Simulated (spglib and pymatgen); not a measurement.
The cell below is in an arbitrary setting: basis, origin, orientation and order of atoms are not standard.

```xyz
5
Lattice="-7.2576 8.2264 2.3566 -10.0319 9.5234 7.5592 -4.8482 6.9265 5.8765" Properties=species:S:1:pos:R:3 pbc="T T T"
Au    -9.7271     9.8607     6.2942
Au   -12.1511    13.3239     9.2325
Ca   -14.5679    15.7055     8.9416
Ge   -17.5660    19.9888    12.5756
Ge   -16.4180    18.3487    11.1842
```

**Question.** What is the symmetry of this crystal? Give space group, standard cell and sites.

**Answer.** Tetragonal, point group 4/mmm, Pearson symbol tI10; the primitive cell holds 5 atoms. Sites, in one of the equivalent choices of origin:

Space group I4/mmm (No. 139); a = b = 4.4592 Å, c = 10.2964 Å, α = β = γ = 90.00°

```json
[
 {"atom": "Ca", "site": "2a", "symmetry": "4/mmm", "x": "0.0000", "y": "0.0000", "z": "0.0000"},
 {"atom": "Ge", "site": "4e", "symmetry": "4mm", "x": "0.0000", "y": "0.0000", "z": "0.3816"},
 {"atom": "Au", "site": "4d", "symmetry": "-4m2", "x": "0.0000", "y": "0.5000", "z": "0.2500"}
]
```

The structure is the DFT-relaxed one (GGA, GGA+U or r2SCAN) of Materials Project entry mp-7883. By spglib and pymatgen, symprec 0.01 Å.
